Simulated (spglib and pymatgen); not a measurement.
## Ti₅CuBi₃ in P6₃/mcm

Space group P6₃/mcm (No. 193); a = b = 8.3491 Å, c = 5.5855 Å, α = β = 90.00°, γ = 120.00°

```tsv
atom	site	symmetry	x	y	z
Ti	6g	m2m	0.2623	0.2623	0.2500
Ti	4d	3.2	0.3333	0.6667	0.0000
Cu	2b	-3.m	0.0000	0.0000	0.0000
Bi	6g	m2m	0.6173	0.6173	0.2500
```

Do the factor-group analysis of the Γ-point phonons.

Point group 6/mmm, 18 atoms in the primitive cell, 54 modes. Γ = 2A1g + 3A2g + B1g + 2B2g + 3E1g + 5E2g + 4A2u + 4B1u + 2B2u + 6E1u + 4E2u. Acoustic: A2u + E1u. IR active: 3A2u + 5E1u. Raman active: 2A1g + 3E1g + 5E2g. Silent: 3A2g + B1g + 2B2g + 4B1u + 2B2u + 4E2u. (Labels as in phonopy's character tables, standard setting.)

The structure is the DFT-relaxed one (GGA, GGA+U or r2SCAN) of Materials Project entry mp-1208323. Analysis: spglib and pymatgen, 0.01 Å.
